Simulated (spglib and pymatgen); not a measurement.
CsZn₄As₃: a form to analyse

```cif
data_As3CsZn4
_chemical_formula_sum 'Cs1 Zn4 As3'
_space_group_name_H-M_alt 'P4/mmm'
_space_group_IT_number 123
_space_group_name_Hall '-P 4 2'
_cell_length_a 4.17487
_cell_length_b 4.17487
_cell_length_c 10.67217
_cell_angle_alpha 90.000
_cell_angle_beta 90.000
_cell_angle_gamma 90.000
loop_
_atom_site_label
_atom_site_type_symbol
_atom_site_symmetry_multiplicity
_atom_site_Wyckoff_symbol
_atom_site_fract_x
_atom_site_fract_y
_atom_site_fract_z
_atom_site_occupancy
Cs1 Cs 1 b 0.00000 0.00000 0.50000 1
Zn1 Zn 4 i 0.00000 0.50000 0.15378 1
As1 As 2 h 0.50000 0.50000 0.28107 1
As2 As 1 a 0.00000 0.00000 0.00000 1
```

Task: Which lines does a powder of this crystal give with Cu Kα radiation (λ = 1.54184 Å)?

Result: Simulated powder pattern, Cu Kα, λ = 1.54184 Å (kinematic, ideal powder, no thermal factors, no anomalous dispersion; the 30 strongest lines at most, above 1 %, up to 2θ = 90°):

| 2θ (°) | I/Imax (%) | hkl |
|---|---|---|
| 8.28 | 19 | (001) |
| 25.03 | 15 | (003) |
| 27.12 | 100 | (102) |
| 31.44 | 33 | (111) |
| 33.08 | 9.2 | (103) |
| 34.73 | 12 | (112) |
| 39.67 | 28 | (113) |
| 40.11 | 2.7 | (104) |
| 43.35 | 47 | (200) |
| 45.84 | 54 | (114) |
| 50.71 | 8.3 | (203) |
| 51.37 | 5.4 | (006) |
| 51.88 | 32 | (212) |
| 52.94 | 5.7 | (115) |
| 55.59 | 4.1 | (213) |
| 56.21 | 7.4 | (106) |
| 62.97 | 15 | (220) |
| 65.14 | 2.8 | (107) |
| 68.87 | 3.1 | (223) |
| 69.42 | 8.4 | (206) |
| 69.85 | 6.6 | (302) |
| 72.09 | 5.6 | (311) |
| 73.54 | 6.6 | (216) |
| 77.05 | 7.2 | (313) |
| 77.54 | 4.6 | (207) |
| 81.31 | 19 | (314) |
| 81.51 | 3.0 | (217) |
| 85.48 | 4.7 | (226) |
| 85.89 | 7.7 | (322) |
| 86.72 | 2.8 | (315) |

Structure: Materials Project mp-1084778, relaxed with DFT. Worked out with spglib and pymatgen to 0.01 Å.
